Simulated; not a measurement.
A set of related cells and their band gap.

Cell A: GeH8(NF3)2 (P6₃mc), 34 atoms in the cell; this is a cell whose start was taken from, or built on, an entry of a structure database, and that this text hasn't matched to a measured one, k-point mesh 6×6×4 on the run's own vectors.
```
F6GeH8N2
1.0
    5.92708     0.00000     0.00000
   -2.96354     5.13301     0.00000
    0.00000     0.00000     9.47856
Ge F N H
2 12 4 16
Direct
  0.33333   0.66667   0.24188
  0.66667   0.33333   0.74188
  0.04138   0.52069   0.13072
  0.52069   0.04138   0.63072
  0.47931   0.52069   0.13072
  0.95862   0.47931   0.63072
  0.47931   0.95862   0.13072
  0.52069   0.47931   0.63072
  0.18680   0.37359   0.35305
  0.81320   0.18680   0.85305
  0.62641   0.81320   0.35305
  0.81320   0.62641   0.85305
  0.18680   0.81320   0.35305
  0.37359   0.18680   0.85305
  0.66667   0.33333   0.36799
  0.33333   0.66667   0.86799
  0.00000   0.00000   0.59218
  0.00000   0.00000   0.09218
  0.57241   0.14481   0.40477
  0.42759   0.57241   0.90477
  0.85519   0.42759   0.40477
  0.42759   0.85519   0.90477
  0.57241   0.42759   0.40477
  0.14481   0.57241   0.90477
  0.81054   0.90527   0.55629
  0.90527   0.81054   0.05629
  0.09473   0.90527   0.55629
  0.18946   0.09473   0.05629
  0.09473   0.18946   0.55629
  0.90527   0.09473   0.05629
  0.66667   0.33333   0.25954
  0.33333   0.66667   0.75954
  0.00000   0.00000   0.70071
  0.00000   0.00000   0.20071
```

Cell B: TiH8(NF3)2 (P-3m1), 17 atoms in the cell; this is a cell whose start was taken from, or built on, an entry of a structure database, and that this text hasn't matched to a measured one; spin state with PBE: run without spin, k-point mesh 7×7×7 on the run's own vectors.
```xyz
17
Lattice="0.0000 0.0000 4.6895 5.9724 0.0000 0.0000 -2.9862 5.1723 0.0000" Properties=species:S:1:pos:R:3 pbc="T T T"
H      2.9862     1.7241     4.2573
H      0.0000     3.4482     0.4322
H      2.9862     2.6915     2.8719
H      2.1484     1.2404     2.8719
H      3.8240     1.2404     2.8719
H      0.8378     3.9319     1.8177
H      0.0000     2.4808     1.8177
H     -0.8378     3.9319     1.8177
N      2.9862     1.7241     3.2290
N      0.0000     3.4482     1.4605
Ti     0.0000     0.0000     0.0000
F      1.3484     0.7785     1.0680
F      4.6240     0.7785     1.0680
F      2.9862     3.6153     1.0680
F      0.0000     1.5570     3.6215
F     -1.6378     4.3938     3.6215
F      1.6378     4.3938     3.6215
```

Computed with an electronic-structure code (plane waves, PAW), the program's default PAW set, cutoff 500 eV. The structures are at rest with PBE+D3(BJ); other levels are single points on them. Neutral cells; Fermi-Dirac smearing of at most 0.05 eV in the solids, energies taken to zero width. The lattices are those relaxed with PBE+D3(BJ), so at other levels the solids can be strained. Larger cells are relaxed from a start prepared with the learned potential CHGNet, on a coarser mesh till forces fall under 0.03 eV/Å, which some starts already meet. No structure search was made; lower ones may exist. Spin-orbit coupling is left out. A dispersion term ran beside these levels; it doesn't touch the electrons. Gaps are highest filled to lowest empty Kohn-Sham level on the run's k-point mesh, states of defects and surfaces included; edges off the mesh make the true gap smaller, and under 0.08 eV counts as none; a gap is called direct where the least direct separation is within 0.02 eV of it.

**Question.** What does r2SCAN give for the band gap of each cell (eV)?

**Answer.** 
```csv
cell,r2SCAN
A,6.57
B,5.37
```

With r2SCAN the value of A exceeds that of B by 1.2 eV.

The program is a code for electronic structure.
